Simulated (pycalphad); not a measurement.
Source of the numbers: pycalphad with the COST 507 light-alloy database (1999); pressure 1 atm. The database dates from 1999; later assessments differ in places, in temperatures and in the compounds included. Kinetics are ignored, which matters at the lower temperatures.

Molar enthalpy of Al-20.78Ti (at.%) in equilibrium (SER reference):

| T (K) | H (kJ/mol) | phases |
|---|---|---|
| 2600 | 68.08 | liquid |
| 2480 | 63.91 | liquid |
| 2360 | 59.74 | liquid |
| 2240 | 55.57 | liquid |
| 2120 | 51.40 | liquid |
| 2000 | 47.22 | liquid |
| 1880 | 43.05 | liquid |
| 1760 | 38.90 | liquid |
| 1680 | 36.15 | liquid |
| 1640 | 34.78 | liquid |
| 1520 | 11.77 | AL3M_D022 + liquid |
| 1400 | 5.96 | AL3M_D022 + liquid |
| 1280 | 1.54 | AL3M_D022 + liquid |
| 1160 | -2.54 | AL3M_D022 + liquid |
| 1040 | -6.51 | AL3M_D022 + liquid |
| 920 | -12.25 | AL3M_D022 + fcc |
| 880 | -13.57 | AL3M_D022 + fcc |
| 800 | -16.11 | AL3M_D022 + fcc |
| 680 | -19.73 | AL3M_D022 + fcc |
| 560 | -23.16 | AL3M_D022 + fcc |

Cooling from 1640 K to 920 K, across the freezing range, releases 47.0 kJ/mol, or 1500 J/g. The slope is 34 J/(mol K) in the liquid and 33 J/(mol K) just below the solidus, where it includes any heat of precipitation. Liquidus 1630 K, solidus 938 K. Changes were sought between steps of 40 K, so a narrower field can be missed.

Database names, with the compositions (at.%) that they take in these runs: AL3M_D022: Al 74 Ti 25.
